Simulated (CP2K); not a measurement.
Band structure of TiN (F-43m, 2 atoms in the cell).

```
TiN
1.0
    3.34080     0.00000     0.00000
    1.67040     2.89322     0.00000
    1.67040     0.96441     2.72775
N Ti
1 1
Cartesian
  1.67040   0.96441   0.68194
  0.00000   0.00000   0.00000
```

Level of theory: LDA (Pade form), GPW, DZVP-MOLOPT-SR-GTH basis, GTH-PADE potentials (GTH_POTENTIALS) (CP2K 2026.2).

Settings: CUTOFF = 600 Ry; REL_CUTOFF = 50 Ry; SMEAR/METHOD = MARZARI_VANDERBILT; SIGMA = 0.1 eV; KPOINTS/SCHEME = MONKHORST-PACK 10 10 10; GAMMA_CENTERED = T; XC_FUNCTIONAL = PADE; N/BASIS_SET = DZVP-MOLOPT-SR-GTH; N/POTENTIAL = GTH-PADE-q5; Ti/BASIS_SET = DZVP-MOLOPT-SR-GTH; Ti/POTENTIAL = GTH-PADE-q12; METHOD = GPW; EPS_DEFAULT = 1e-10; EXTRAPOLATION = USE_GUESS.

The starting cell was generated: these elements placed on a structure prototype, without a prior relaxation; it need not be a known phase or ordering of this composition. Spin polarisation is off; with an odd number of electrons in the cell that forces a metal, and a magnetic state may lie lower. Values carry the incompleteness of an atom-centred basis.

Levels in eV from the Fermi level, bands 6 to 11:
| point | 6 | 7 | 8 | 9 | 10 | 11 |
|---|---|---|---|---|---|---|
| Γ | -4.49 | -4.49 | -4.49 | 0.84 | 0.84 | 1.70 |
| X | -5.81 | -3.13 | -3.13 | -0.82 | 1.60 | 1.88 |
| W | -5.05 | -3.98 | -3.11 | -0.96 | 0.66 | 1.70 |
| K | -5.28 | -3.61 | -3.40 | -0.82 | 1.12 | 1.53 |
| L | -5.20 | -4.03 | -4.03 | 1.21 | 1.21 | 1.25 |
| U | -5.28 | -3.61 | -3.40 | -0.82 | 1.12 | 1.53 |

Bands cross the Fermi level along this path, so the cell is metallic at this level.

Higher empty bands are left out: an atom-centred basis made for the valence describes them poorly.
